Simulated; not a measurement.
Input (B3LYP/6-31G*):

Input for the program:
```yaml
crystal:
  periodic: [false, false, false]
  atoms:
    - {symbol: Si, position_ang: [-0.00255028, 0.20772215, 1.27407216]}
    - {symbol: Si, position_ang: [0.00029510, -0.07236491, -1.10158112]}
    - {symbol: H, position_ang: [-1.11436987, -0.84435784, 1.47748747]}
    - {symbol: H, position_ang: [1.14639354, -0.80409244, 1.47544800]}
    - {symbol: H, position_ang: [0.02390906, -1.43255039, -1.77962824]}
    - {symbol: H, position_ang: [-1.18346669, 0.57213842, -1.79303419]}
    - {symbol: H, position_ang: [1.15910646, 0.61386090, -1.79514746]}
basis:
  gaussian:
    orbitals: 6-31G*
hamiltonian:
  xc: {name: B3LYP}
total_charge: -1
phonons: {temperatures: {t_min: 298.15, t_max: 298.15, t_step: 100}}
```

Which harmonic wavenumbers does it give?

168, 373, 391, 395, 684, 705, 933, 952, 980, 982, 1929, 1931, 2046, 2083, 2091 cm⁻¹ (unscaled; negative means imaginary).
